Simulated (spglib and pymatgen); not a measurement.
Space group I4/mmm (No. 139); a = b = 4.2183 Å, c = 7.3372 Å, α = β = γ = 90.00°

| atom | site | symmetry | x | y | z |
|---|---|---|---|---|---|
| Li | 4d | -4m2 | 0.0000 | 0.5000 | 0.2500 |
| Li | 2b | 4/mmm | 0.0000 | 0.0000 | 0.5000 |
| Ag | 2a | 4/mmm | 0.0000 | 0.0000 | 0.0000 |

**Question.** Decompose the zone-centre vibrations into irreducible representations and say which are IR or Raman active.

**Answer.** Point group 4/mmm, 4 atoms in the primitive cell, 12 modes. Γ = B1g + Eg + 3A2u + 3Eu. Acoustic: A2u + Eu. IR active: 2A2u + 2Eu. Raman active: B1g + Eg. Silent: none. (Labels as in phonopy's character tables, standard setting.)

The structure is the DFT-relaxed one (GGA, GGA+U or r2SCAN) of Materials Project entry mp-976408. By spglib and pymatgen, symprec 0.01 Å.
